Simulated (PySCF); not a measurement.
Gas-phase reaction: Zn + 2 CCl4 ⇌ ZnCl2 + 2 CCl3

Energies from PySCF, thermal terms from the rigid-rotor harmonic-oscillator model, ideal gas at 1 bar. † marks an energy on the PBE0/def2-TZVP geometry and frequencies; other levels use their own. MP2 and CCSD(T) freeze the core. 6-31G* has spherical d functions here. Open shells (unrestricted): CCl3 (multiplicity 2); the rest are closed-shell singlets. B3LYP is the form with VWN-RPA correlation. Zn: all electrons, no relativistic terms. MP2 isn't extrapolated to the basis-set limit. CCSD(T) isn't extrapolated to the basis-set limit.

```tsv
level	ΔH°(298 K), kJ
B3LYP/6-31G*	-160
B3LYP/def2-TZVP†	?
BLYP/def2-TZVP†	-83
CCSD(T)/def2-SVP†	?
CCSD(T)/def2-TZVPP†	?
MP2/def2-SVP†	-66
PBE0/def2-QZVP†	?
ωB97M-V/def2-TZVP†	-66
ωB97X-V/def2-TZVP†	-97
```

Question: Some entries are withheld; supply them.

Answer: 
- B3LYP/def2-TZVP†, ΔH°(298 K), kJ: -99
- CCSD(T)/def2-SVP†, ΔH°(298 K), kJ: -69
- CCSD(T)/def2-TZVPP†, ΔH°(298 K), kJ: -67
- PBE0/def2-QZVP†, ΔH°(298 K), kJ: -120
